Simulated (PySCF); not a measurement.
Gas-phase reaction: BCl3 + BF3 + B ⇌ 3 BClF

Method: PySCF energies plus ideal-gas RRHO corrections (1 bar). 'Table' is the NASA 1993 thermochemical table (part measured, part estimated). After a fit of one offset per element over all species, the range-separated, M06-2X, PBE0/def2-QZVP and CCSD(T)/def2-TZVPP enthalpies, where run, lie to one side of the table for BClF (+50 kJ/mol): a fault of the table's entry, another state or a shared error of the levels is possible; this was not checked at source. † marks an energy on the PBE0/def2-TZVP geometry and frequencies; other levels use their own. MP2 and CCSD(T) freeze the core. 6-31G* has spherical d functions here. Open shells (unrestricted): B (multiplicity 2, electronic degeneracy 6), BClF (multiplicity 2); the rest are closed-shell singlets. Spin-orbit splitting is ignored; it lowers the true energy and changes the entropy of B. B3LYP is the form with VWN-RPA correlation. For this reaction the table lies outside the span of B3LYP, CCSD(T), M06-2X, MP2, PBE0, r2SCAN, ωB97M-V, ωB97X-V in their largest bases here; which side is off was not settled. MP2 isn't extrapolated to the basis-set limit; its ΔH°(298 K) is 177.0 kJ in def2-SVP and 179.6 kJ in def2-TZVPP. CCSD(T) isn't extrapolated to the basis-set limit; its ΔH°(298 K) is 197.9 kJ in def2-SVP and 197.2 kJ in def2-TZVPP. The harmonic model lacks anharmonicity and excited electronic states, which grow with temperature; levels with a mode under 35 cm⁻¹ are left out. The table's entry may be an old estimate for BClF (not checked at source).

```json
[
 {"level": "table", "ΔH°(298 K), kJ": "37.2", "minus table": "-", "ΔG°(600 K), kJ": "-19.4"},
 {"level": "B3LYP/def2-TZVP†", "ΔH°(298 K), kJ": "140.6", "minus table": "103.4", "ΔG°(600 K), kJ": "84.1"},
 {"level": "CCSD(T)/def2-TZVPP†", "ΔH°(298 K), kJ": "197.2", "minus table": "160.0", "ΔG°(600 K), kJ": "140.8"},
 {"level": "HF/6-31G*", "ΔH°(298 K), kJ": "136.3", "minus table": "99.1", "ΔG°(600 K), kJ": "78.5"},
 {"level": "HF/def2-TZVP†", "ΔH°(298 K), kJ": "123.1", "minus table": "85.9", "ΔG°(600 K), kJ": "66.6"},
 {"level": "MP2/def2-TZVPP†", "ΔH°(298 K), kJ": "179.6", "minus table": "142.4", "ΔG°(600 K), kJ": "123.1"},
 {"level": "PBE/def2-SVP", "ΔH°(298 K), kJ": "118.2", "minus table": "81.0", "ΔG°(600 K), kJ": "62.0"},
 {"level": "PBE0/def2-QZVP†", "ΔH°(298 K), kJ": "129.3", "minus table": "92.1", "ΔG°(600 K), kJ": "72.8"},
 {"level": "PBE0/def2-SVP†", "ΔH°(298 K), kJ": "139.1", "minus table": "101.9", "ΔG°(600 K), kJ": "82.6"},
 {"level": "r2SCAN/def2-TZVP†", "ΔH°(298 K), kJ": "108.3", "minus table": "71.1", "ΔG°(600 K), kJ": "51.9"},
 {"level": "LDA/def2-TZVP†", "ΔH°(298 K), kJ": "135.2", "minus table": "98.0", "ΔG°(600 K), kJ": "78.8"},
 {"level": "ωB97X-V/def2-TZVP†", "ΔH°(298 K), kJ": "178.2", "minus table": "141.0", "ΔG°(600 K), kJ": "121.7"}
]
```
